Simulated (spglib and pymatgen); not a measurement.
Simulated powder pattern, Cu Kα, λ = 1.54184 Å (kinematic, ideal powder, no thermal factors, no anomalous dispersion; the 14 strongest lines at most, above 1 %, up to 2θ = 90°):

```tsv
2θ (°)	I/Imax (%)
19.24	19
28.07	35
29.34	22
38.84	100
38.93	13
39.05	13
41.06	73
41.08	40
46.56	19
51.35	23
60.44	10
67.77	19
68.33	11
76.30	15
```

Q: Which structure gives this pattern?
(A) TaNiP, Pnma (No. 62), a = 6.0879 Å, b = 3.5588 Å, c = 7.0680 Å, α = β = γ = 90.00°
(B) Ta4NiP, P4/mcc (No. 124), a = b = 6.1589 Å, c = 4.9728 Å, α = β = γ = 90.00°
(C) TaCrP, Pnma (No. 62), a = 6.2484 Å, b = 3.5141 Å, c = 7.3615 Å, α = β = γ = 90.00°
(D) TaNiAs, Pnma (No. 62), a = 6.2905 Å, b = 3.7027 Å, c = 7.3017 Å, α = β = γ = 90.00°

A: A, TaNiP, Pnma (No. 62), a = 6.0879 Å, b = 3.5588 Å, c = 7.0680 Å, α = β = γ = 90.00°

Other candidates: TaCrP, DFT-relaxed, Materials Project mp-1095419; Ta4NiP, DFT-relaxed, Materials Project mp-1103001; TaNiAs, DFT-relaxed, Materials Project mp-1102844.

Structure: Materials Project mp-1102041, relaxed with DFT. By spglib and pymatgen, symprec 0.01 Å.
